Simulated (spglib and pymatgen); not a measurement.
**Li(CeGe)4: a form to analyse**

```cif
data_Ce16Ge16Li4
_chemical_formula_sum 'Li4 Ce16 Ge16'
_space_group_name_H-M_alt 'Pnma'
_space_group_IT_number 62
_space_group_name_Hall '-P 2ac 2n'
_cell_length_a 7.38650
_cell_length_b 15.02967
_cell_length_c 7.99649
_cell_angle_alpha 90.000
_cell_angle_beta 90.000
_cell_angle_gamma 90.000
loop_
_atom_site_label
_atom_site_type_symbol
_atom_site_symmetry_multiplicity
_atom_site_Wyckoff_symbol
_atom_site_fract_x
_atom_site_fract_y
_atom_site_fract_z
_atom_site_occupancy
Li1 Li 4 c 0.15761 0.25000 0.52945 1
Ce1 Ce 8 d 0.01988 0.59750 0.18598 1
Ce2 Ce 8 d 0.32488 0.12811 0.18027 1
Ge1 Ge 8 d 0.16212 0.03582 0.46923 1
Ge2 Ge 4 c 0.01246 0.25000 0.07784 1
Ge3 Ge 4 c 0.22446 0.75000 0.36443 1
```

**Question.** Which lines does a powder of this crystal give with Ag Kα radiation (λ = 0.560885 Å)?

**Answer.** Simulated powder pattern, Ag Kα, λ = 0.560885 Å (kinematic, ideal powder, no thermal factors, no anomalous dispersion; the 30 strongest lines at most, above 1 %, up to 2θ = 30°):

```
2θ (°)  d (Å)  I/Imax (%)          hkl
------  -----  ----------  -----------
6.30    5.104          18        (111)
7.31    4.399          13        (121)
8.04    3.998          11        (002)
8.56    3.757          15        (040)
8.97    3.587          15        (210)
9.40    3.424          11        (112)
9.83    3.272          20        (211)
11.18   2.878          70        (132)
11.44   2.814          12        (051)
11.55   2.786         100        (231)
11.76   2.738          51        (042)
12.06   2.670          14        (212)
12.54   2.567          40        (142)
12.62   2.552          13        (222)
12.86   2.505          11        (060)
12.87   2.502          15        (241)
13.02   2.473          23        (113)
13.50   2.386          15        (232)
13.69   2.353          37  (301)+(033)
13.82   2.331          13        (250)
15.55   2.073          11  (260)+(071)
16.15   1.996          12        (171)
16.71   1.930          11        (104)
16.85   1.914          18        (114)
17.84   1.808          20  (303)+(271)
19.82   1.630          32        (343)
19.90   1.623          16        (441)
22.54   1.435          17        (174)
23.28   1.390          11        (193)
23.47   1.379          16  (354)+(471)
```

The structure is the DFT-relaxed one (GGA, GGA+U or r2SCAN) of Materials Project entry mp-1197625. By spglib and pymatgen, symprec 0.01 Å.
